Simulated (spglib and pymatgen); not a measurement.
Space group Fm-3m (No. 225); a = 5.8065 Å, b = 5.8065 Å, c = 5.8065 Å, α = 90.00°, β = 90.00°, γ = 90.00°

```tsv
atom	site	symmetry	x	y	z
Dy	4b	m-3m	0.5000	0.5000	0.5000
As	4a	m-3m	0.0000	0.0000	0.0000
```

The cell is strained by -3 % along [100]; perpendicular directions and fractional coordinates are kept.

Problem. Give the symmetry of the changed crystal and its independent sites.

Solution. Tetragonal, point group 4/mmm (order 16, from 48), Pearson symbol tI4. Sites in one of the equivalent settings:

Space group I4/mmm (No. 139); a = b = 4.1058 Å, c = 5.6323 Å, α = β = γ = 90.00°

| atom | site | symmetry | x | y | z |
|---|---|---|---|---|---|
| Dy | 2b | 4/mmm | 0.0000 | 0.0000 | 0.5000 |
| As | 2a | 4/mmm | 0.0000 | 0.0000 | 0.0000 |

The structure is the DFT-relaxed one (GGA, GGA+U or r2SCAN) of Materials Project entry mp-2627. By spglib and pymatgen, symprec 0.01 Å.
